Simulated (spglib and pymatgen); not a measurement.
TlH₄NCl₄: a form to analyse

Space group I4₁/a, origin choice 1 (No. 88); a = b = 7.203 Å, c = 15.951 Å, α = β = γ = 90.00°

```
atom  site  symmetry       x       y       z
----  ----  --------  ------  ------  ------
Tl      4a      -4..  0.0000  0.0000  0.0000
H      16f         1  0.0302  0.1128  0.4624
N       4b      -4..  0.0000  0.0000  0.5000
Cl     16f         1  0.2414  0.3452  0.1638
```

Problem. Compute the powder pattern for neutron radiation (λ = 1.5401 Å).

Solution. Simulated powder pattern, neutron, λ = 1.5401 Å (kinematic, ideal powder, no thermal factors, coherent scattering alone; the 30 strongest lines at most, above 1 %, up to 2θ = 90°):

| 2θ (°) | d (Å) | I/Imax (%) | hkl |
|---|---|---|---|
| 13.47 | 6.565 | 94 | (101) |
| 20.74 | 4.278 | 54 | (103) |
| 28.23 | 3.157 | 100 | (121)+(211) |
| 28.39 | 3.140 | 95 | (114) |
| 32.46 | 2.755 | 68 | (123)+(213) |
| 33.49 | 2.673 | 90 | (204) |
| 35.20 | 2.547 | 47 | (220) |
| 39.72 | 2.267 | 35 | (215)+(125) |
| 41.17 | 2.190 | 51 | (132)+(312) |
| 45.72 | 1.982 | 40 | (231)+(321) |
| 49.01 | 1.857 | 57 | (118) |
| 52.00 | 1.756 | 64 | (402) |
| 52.39 | 1.744 | 48 | (208) |
| 52.87 | 1.730 | 85 | (316)+(136) |
| 54.11 | 1.693 | 58 | (235)+(325) |
| 55.26 | 1.660 | 35 | (332) |
| 55.54 | 1.653 | 31 | (307) |
| 57.13 | 1.611 | 44 | (420)+(240) |
| 60.78 | 1.522 | 30 | (1 1 10) |
| 67.23 | 1.391 | 65 | (512)+(152) |
| 67.26 | 1.390 | 37 | (343)+(433) |
| 70.80 | 1.329 | 41 | (0 0 12) |
| 72.22 | 1.307 | 31 | (1 3 10)+(3 1 10) |
| 76.24 | 1.247 | 83 | (156)+(516) |
| 78.22 | 1.221 | 31 | (352)+(532) |
| 78.82 | 1.213 | 46 | (444) |
| 81.61 | 1.178 | 32 | (2 2 12) |
| 86.16 | 1.127 | 28 | (622)+(262) |
| 86.85 | 1.120 | 46 | (536)+(356) |
| 89.37 | 1.095 | 34 | (624)+(264) |

Structure: Materials Project mp-24375, relaxed with DFT. Worked out with spglib and pymatgen to 0.01 Å.
